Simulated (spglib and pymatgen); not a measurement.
GdTl in Pm-3m

Space group Pm-3m (No. 221); a = 3.814 Å, b = 3.814 Å, c = 3.814 Å, α = 90.00°, β = 90.00°, γ = 90.00°

| atom | site | symmetry | x | y | z |
|---|---|---|---|---|---|
| Gd | 1a | m-3m | 0.0000 | 0.0000 | 0.0000 |
| Tl | 1b | m-3m | 0.5000 | 0.5000 | 0.5000 |

The cell is strained by -3 % along [110]; perpendicular directions and fractional coordinates are kept.

Which space group has the crystal after this change?

Orthorhombic, point group mmm (order 8, from 48), Pearson symbol oS4. Geometry alone; nothing is said of energy. Sites in one of the equivalent settings:

Space group Cmmm (No. 65); a = 5.231 Å, b = 5.393 Å, c = 3.814 Å, α = 90.00°, β = 90.00°, γ = 90.00°

| atom | site | symmetry | x | y | z |
|---|---|---|---|---|---|
| Gd | 2a | mmm | 0.0000 | 0.0000 | 0.0000 |
| Tl | 2c | mmm | 0.0000 | 0.5000 | 0.5000 |

Coordinates from mp-19966 of the Materials Project (computed, not measured). Analysis: spglib and pymatgen, 0.01 Å.
